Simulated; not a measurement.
Unnamed-code run on GaSb (R3m, 2 atoms in the cell): self-consistent single point.

Method: PBEsol, default PAW files made with PBE (plane waves; the unnamed code).

```
GaSb
1.0
    0.00000     3.06525     3.06525
    3.06525     0.00000     3.06525
    3.06525     3.06525     0.00000
Ga Sb
1 1
Direct
  0.00471   0.00471   0.00471
  0.25000   0.25000   0.25000
```

Reference input (self-consistent single point, DFT, PBEsol, plane waves, default PAW files made with PBE): basis.ecutwfc = 30.9 Ry; kpoints.mp_grid.grid = 7 7 7; hamiltonian.xc = pbesol; hamiltonian.pseudopotentials = {kind: paw} (the program's default PAW files); scf.occupations.method = fermi_dirac; scf.occupations.width = 0.0015 Ry. This run's input differs from it in these lines:

Input for the unnamed code:
```diff
@@ -13,3 +13,3 @@
   mp_grid:
-    grid: [7, 7, 7]
+    grid: [16, 16, 16]
 hamiltonian:
```

Log, with long lists cut:

```
SCF iter   1: F=—  HF=-10151.527148 eV  |F-HF|=—  |Δ(HF+E_count)|=         —  Δρ=2.60e-3  dr2=5.28e-3  ethr=1.77e-3  ⟨swp⟩=6.1  Hψ=38783  notcnv=0
all-band conjugate gradients solve this SCF's bands
preconditioner: auto → none
SCF iter   2: F=—  HF=-10151.524082 eV  |F-HF|=—  |Δ(HF+E_count)|=   3.07e-3  Δρ=1.16e-3  dr2=6.07e-4  ethr=1.88e-5  ⟨swp⟩=2.0  Hψ=15953  notcnv=0
SCF iter   3: F=—  HF=-10151.524246 eV  |F-HF|=—  |Δ(HF+E_count)|=   1.64e-4  Δρ=3.01e-4  dr2=4.66e-5  ethr=2.17e-6  ⟨swp⟩=2.3  Hψ=13168  notcnv=0
SCF iter   4: F=—  HF=-10151.524246 eV  |F-HF|=—  |Δ(HF+E_count)|=   2.66e-8  Δρ=1.79e-4  dr2=1.23e-5  ethr=1.66e-7  ⟨swp⟩=2.0  Hψ=11260  notcnv=0
SCF iter   5: F=—  HF=-10151.524244 eV  |F-HF|=—  |Δ(HF+E_count)|=   1.58e-6  Δρ=5.40e-5  dr2=1.02e-6  ethr=4.41e-8  ⟨swp⟩=2.0  Hψ=11260  notcnv=0
SCF iter   6: F=-10151.524245 eV  HF=-10151.524245 eV  |F-HF|=3.64e-8  |Δ(HF+E_count)|=   5.35e-7  Δρ=7.75e-6  dr2=2.31e-8  ethr=3.57e-10  ⟨swp⟩=3.7  Hψ=32815  notcnv=0
SCF 1 converged in 6 iterations: F = -10151.524245 eV  dr2 = 2.31e-8
Free energy (F): -10151.524245 eV
Internal energy: -10151.524218 eV  (E = F + TS)
E sigma→0 (E₀):  -10151.524231 eV
Entropy (-TS):   -0.000027 eV (-0.013 meV/atom)
Fermi energy:    7.580697 eV
--- Forces (eV/Å), atoms counted from 1 ---
  atom   1  Ga    -0.24006448    -0.24006448    -0.24006448
  atom   2  Sb     0.24006381     0.24006381     0.24006381
--- Stress (GPa, compression-positive) ---
       -0.424824       0.585750       0.585750
        0.585750      -0.424824       0.585750
        0.585750       0.585750      -0.424824
  P = ⅓ Tr σ = -0.4248 GPa (-4.248 kbar)
  The stress holds the Pulay correction. Without it, at fixed plane waves, as pw.x and ABINIT print it: P = -0.4576 GPa
```

The run converged in 6 iterations. Against the reference run the free energy goes down by 7.6 meV/atom, the pressure moves little (-0.37 to -0.42 GPa) and the largest force hardly changes (0.410 to 0.416 eV/Å).

The starting cell has typed, rounded lattice constants, without a prior relaxation at this level. Its lattice was rescaled by up to half a per cent. One atom was moved a little off its site on purpose. The unnamed code's pressure includes its estimate of the finite-basis (Pulay) stress. The run gives no clean gap (levels at the Fermi energy touch, overlap or are partly filled at this smearing), which alone does not show that the compound is a metal.
